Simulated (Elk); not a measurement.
Band structure of Hg (P1, 3 atoms in the cell).

```
CELL_PARAMETERS angstrom
      5.46670     0.00000     0.00000
     -2.73335     4.73430     0.00000
      0.00000     0.00000     3.18522
ATOMIC_POSITIONS crystal
  Hg 0.30303 0.65895 0.48289
  Hg 0.67809 0.34067 0.49745
  Hg 0.01889 0.00038 0.01966
```

Method of the run: LDA (PW92), all-electron FP-LAPW, Elk's shipped species files, default APW+lo basis (Elk).

Settings: swidth = 0.00367493 Ha; ngridk = 5 5 7; rmtscf = 0.94; maxscl = 100.

The starting cell comes from a database of computed structures (which also holds hypothetical and non-ambient phases and stackings), without a prior relaxation at this level. Its atoms were displaced at random from the sites of space group no. 191. Spin-orbit coupling is off. Values depend on the basis (sphere radii, cutoffs, local orbitals), which need not be converged.

Levels in eV from the Fermi level, bands 24 to 31:
| point | 24 | 25 | 26 | 27 | 28 | 29 | 30 | 31 |
|---|---|---|---|---|---|---|---|---|
| Γ | -5.40 | -5.38 | -1.29 | -0.94 | 1.56 | 1.69 | 2.29 | 2.45 |
| M | -5.37 | -5.36 | -4.81 | -1.70 | -0.79 | 5.53 | 5.98 | 7.34 |
| K | -5.45 | -5.07 | -4.68 | -4.28 | 3.35 | 3.50 | 3.51 | 9.49 |
| A | -5.14 | -2.99 | -2.44 | 2.15 | 3.04 | 3.35 | 3.69 | 3.94 |
| L | -5.23 | -1.83 | -1.35 | -1.00 | 0.17 | 2.25 | 2.48 | 3.45 |
| H | -5.20 | -1.33 | -0.95 | -0.72 | -0.03 | 0.59 | 0.99 | 6.54 |

Bands cross the Fermi level along this path, so the cell is metallic at this level.
